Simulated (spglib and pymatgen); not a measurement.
A powder of Ba(ZnP)2 is tetragonal.

Simulated powder pattern, Cu Kα, λ = 1.54184 Å (kinematic, ideal powder, no thermal factors, no anomalous dispersion; the 18 strongest lines at most, above 1 %, up to 2θ = 90°):

```csv
2θ (°),I/Imax (%)
23.14,33
26.81,33
30.03,74
34.35,100
40.69,19
45.17,37
51.35,8.2
52.37,41
53.31,20
55.19,25
55.25,8.9
62.40,11
65.79,12
72.39,7.6
74.04,14
76.37,18
79.60,5.9
88.81,18
```

Task: Assign Miller indices and find the cell.

Result: Centring I, a = b = 4.015 Å, c = 13.300 Å, α = β = γ = 90.00°. Lines: 23.14° (101), 26.81° (004), 30.03° (103), 34.35° (112), 40.69° (105), 45.17° (200), 51.35° (211), 52.37° (116), 53.31° (204), 55.19° (213), 55.25° (008), 62.40° (215), 65.79° (220), 72.39° (224), 74.04° (208), 76.37° (312), 79.60° (1 1 10), 88.81° (316). The structure behind the pattern has space group I4/mmm (No. 139); the lines alone need not fix it.

The structure is the DFT-relaxed one (GGA, GGA+U or r2SCAN) of Materials Project entry mp-7426. By spglib and pymatgen, symprec 0.01 Å.
